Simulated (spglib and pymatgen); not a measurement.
Film: TaSn2, Fddd, origin choice 1 (No. 70), a = 5.6810 Å, b = 9.8380 Å, c = 19.2302 Å, α = β = γ = 90.00°.

Substrate: ZnO, P6₃mc (No. 186), a = b = 3.2373 Å, c = 5.2221 Å, α = β = 90.00°, γ = 120.00°; face (001).

Task: How well do low-index faces of TaSn2 match ZnO (001)? Give a small common cell within about 3 % in length and 1 % in angle.

Result: This is not unique; one that fits is lattice matching after Zur and McGill, cells up to 250 Å², about 3 % in length and 1 % in angle, strain as put on the film; geometry alone, chemistry at the interface ignored.

```json
[
 {"film face": "(100)", "film meshes": "none", "substrate meshes": "–", "area (Å²)": "–", "side 1 (Å)": "–", "side 2 (Å)": "–", "angle (°)": "–", "strain 1 (%)": "–", "strain 2 (%)": "–"},
 {"film face": "(010)", "film meshes": "2", "substrate meshes": "12", "area (Å²)": "108.9", "side 1 (Å)": "5.61", "side 2 (Å)": "19.42", "angle (°)": "90.0", "strain 1 (%)": "-1.3", "strain 2 (%)": "+1.0"},
 {"film face": "(001)", "film meshes": "1", "substrate meshes": "3", "area (Å²)": "27.2", "side 1 (Å)": "5.61", "side 2 (Å)": "5.61", "angle (°)": "60.0", "strain 1 (%)": "-1.3", "strain 2 (%)": "-1.3"},
 {"film face": "(110)", "film meshes": "1", "substrate meshes": "12", "area (Å²)": "108.9", "side 1 (Å)": "5.61", "side 2 (Å)": "19.42", "angle (°)": "90.0", "strain 1 (%)": "-1.3", "strain 2 (%)": "+1.0"}
]
```

ZnO: Structure: Materials Project mp-2133, relaxed with DFT.

Structure: Materials Project mp-567982, relaxed with DFT. (spglib and pymatgen; tolerance 0.01 Å.)
